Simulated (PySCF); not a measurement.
Gas-phase reaction: 2 CH3SiH2 + 2 C3H6 (cyclic) = 2 (CH3)3SiH + C2H2 (acetylene)

Energies from PySCF, thermal terms from the rigid-rotor harmonic-oscillator model, ideal gas at 1 bar. † marks an energy on the PBE0/def2-TZVP geometry and frequencies; other levels use their own. MP2 and CCSD(T) freeze the core. Open shells (unrestricted): CH3SiH2 (multiplicity 2); the rest are closed-shell singlets. CH3SiH2: computed as isolated molecules; such fragments, hydroxides, amides, oligomers or adducts are transient or little studied in the gas. MP2 isn't extrapolated to the basis-set limit; its ΔH°(298 K) is -395.4 kJ in def2-SVP and -455.5 kJ in def2-TZVPP. CCSD(T) isn't extrapolated to the basis-set limit. The harmonic model lacks anharmonicity and excited electronic states, which grow with temperature; levels with a mode under 35 cm⁻¹ are left out. Internal rotation in CH3SiH2, (CH3)3SiH is treated as a harmonic vibration of one conformer, which makes the entropy rough.

```
level               ΔE electronic, kJ  ΔH°(298 K), kJ  ΔS°(298 K), J/K  ΔG°(600 K), kJ
------------------  -----------------  --------------  ---------------  --------------
CCSD(T)/def2-SVP†                -392            -390             -147            -307
HF/def2-TZVP†                    -367            -365             -147            -282
MP2/def2-SVP†                    -397            -395             -147            -312
PBE/def2-SVP                     -361            -356             -146            -273
PBE/def2-TZVP†                   -393            -391             -147            -308
PBE0/def2-SVP†                   -356            -354             -147            -271
PBE0/def2-TZVP                   -389            -388             -147            -305
r2SCAN/def2-TZVP†                -412            -411             -147            -328
LDA/def2-TZVP†                   -411            -409             -147            -326
ωB97M-V/def2-TZVP†               -462            -460             -147            -377
ωB97X-V/def2-TZVP†               -433            -432             -147            -349
```
ΔH° is lowest at ωB97M-V/def2-TZVP† and highest at PBE0/def2-SVP†. No reference value is set beside these.
